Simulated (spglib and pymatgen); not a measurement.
Cr4CdAgSe8 structure problem

A powder of Cr$_{4}$CdAgSe$_{8}$ is cubic.

Simulated powder pattern, Co Kα, λ = 1.79026 Å (kinematic, ideal powder, no thermal factors, no anomalous dispersion; the 18 strongest lines at most, above 1 %, up to 2θ = 90°):

```json
[
 {"2θ (°)": "27.06", "I/Imax (%)": "47"},
 {"2θ (°)": "31.84", "I/Imax (%)": "57"},
 {"2θ (°)": "33.30", "I/Imax (%)": "44"},
 {"2θ (°)": "38.64", "I/Imax (%)": "50"},
 {"2θ (°)": "42.26", "I/Imax (%)": "17"},
 {"2θ (°)": "47.80", "I/Imax (%)": "14"},
 {"2θ (°)": "50.90", "I/Imax (%)": "58"},
 {"2θ (°)": "55.79", "I/Imax (%)": "100"},
 {"2θ (°)": "63.08", "I/Imax (%)": "3.7"},
 {"2θ (°)": "65.68", "I/Imax (%)": "8.2"},
 {"2θ (°)": "66.54", "I/Imax (%)": "12"},
 {"2θ (°)": "69.92", "I/Imax (%)": "8.5"},
 {"2θ (°)": "72.40", "I/Imax (%)": "9.3"},
 {"2θ (°)": "76.47", "I/Imax (%)": "13"},
 {"2θ (°)": "78.88", "I/Imax (%)": "13"},
 {"2θ (°)": "82.85", "I/Imax (%)": "13"},
 {"2θ (°)": "85.21", "I/Imax (%)": "10.0"},
 {"2θ (°)": "89.14", "I/Imax (%)": "8.4"}
]
```

Problem. What lattice and cell parameters give these lines?

Solution. With 1/d² = (h² + k² + l²)/a², the values of sin²θ stand in the ratios 8 : 11 : 12 : 16 : 19 : 24 : 27 : 32 : 40 : 43 : 44 : 48 : 51 : 56 : 59 : 64 : 67 : 72. Centring F, a = 10.823 Å, b = 10.823 Å, c = 10.823 Å, α = 90.00°, β = 90.00°, γ = 90.00°. Lines: 27.06° (220), 31.84° (311), 33.30° (222), 38.64° (400), 42.26° (331), 47.80° (422), 50.90° (511)+(333), 55.79° (440), 63.08° (620), 65.68° (533), 66.54° (622), 69.92° (444), 72.40° (551)+(711), 76.47° (642), 78.88° (553)+(731), 82.85° (800), 85.21° (733), 89.14° (660)+(822). The structure behind the pattern has space group F-43m (No. 216); the lines alone need not fix it.

The structure is the DFT-relaxed one (GGA, GGA+U or r2SCAN) of Materials Project entry mp-1226280. By spglib and pymatgen, symprec 0.01 Å.
